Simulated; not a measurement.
**Step by step: energy of one form of Se over another**

Subject: the energy of one form of Se over another. The value is E(A) − E(B), in meV per atom.

A: Se (simple cubic, Pm-3m), 1 atom in the cell; this is a structure built by hand that this text hasn't matched to a measured one; metallic (partly filled levels) with PBE.
```xyz
1
Lattice="2.7952 0.0000 0.0000 0.0000 2.7952 0.0000 0.0000 0.0000 2.7952" Properties=species:S:1:pos:R:3 pbc="T T T"
Se     0.0000     0.0000     0.0000
```

B: Se (P3₁21), 3 atoms in the cell.
```
Se
1.0
    4.06213     0.00000     0.00000
   -2.03107     3.51791     0.00000
    0.00000     0.00000     5.13100
Se
3
Cartesian
  1.00654   0.00000   4.27583
 -0.50327   0.87169   0.85517
  1.52780   2.64622   2.56550
```

Setting: static, neutral cells (PAW) whose structures rest at the PBE+D3(BJ) level. The program runs with its PAW set soft_1. Other levels take these structures. The lattices are those relaxed with PBE+D3(BJ), so at other levels the solids can be strained. No phonons were computed, so the higher form may be unstable once its symmetry is let go.

Total energies of the cells in eV, at zero smearing width. They compare only within one column; the weights balance every element.

```json
[
 {"cell": "A: Se (simple cubic)", "atoms": "1", "weight": "+3", "r2SCAN+D4": "-5478.03351"},
 {"cell": "B: Se (P3₁21)", "atoms": "3", "weight": "−1", "r2SCAN+D4": "-16434.71408"}
]
```

r2SCAN+D4: 3 × (-5478.03351) − (-16434.71408) = 0.614 eV; dividing by 3 atoms gives 205 meV/atom.

What follows from the r2SCAN+D4 value: Against the thermal energy at 300 K, k_BT = 25.9 meV, the difference of 204.5 meV per atom is 7.9 k_BT. To turn the order at 1000 K, where k_BT = 86.2 meV, the higher one would need 2.4 k_B per atom more entropy.
